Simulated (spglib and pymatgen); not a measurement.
Space group Immm (No. 71); a = 3.500 Å, b = 3.750 Å, c = 12.554 Å, α = 90.00°, β = 90.00°, γ = 90.00°

```
atom  site  symmetry       x       y       z
----  ----  --------  ------  ------  ------
Li      2a       mmm  0.0000  0.0000  0.0000
Ce      4i       mm2  0.0000  0.0000  0.3618
H       2b       mmm  0.5000  0.0000  0.0000
O       2d       mmm  0.0000  0.5000  0.0000
O       4i       mm2  0.0000  0.0000  0.1769
```

What layers does a cut along (001) meet, and what is the surface unit cell?

Surface mesh 3.500 Å × 3.750 Å, angle 90.0°, area 13.12 Å². The stacking repeats (up to a lateral shift) every 6.277 Å. Layers (atoms within 0.1 Å grouped), per mesh:

| layer | height (Å) | atoms | gap to next (Å) |
|---|---|---|---|
| 1 | 0.00 | O | 0.49 |
| 2 | 0.49 | Ce | 1.74 |
| 3 | 2.22 | H Li O | 1.74 |
| 4 | 3.96 | Ce | 0.49 |
| 5 | 4.44 | O | 1.83 |

Coordinates from mp-24149 of the Materials Project (computed, not measured). Worked out with spglib and pymatgen to 0.01 Å.
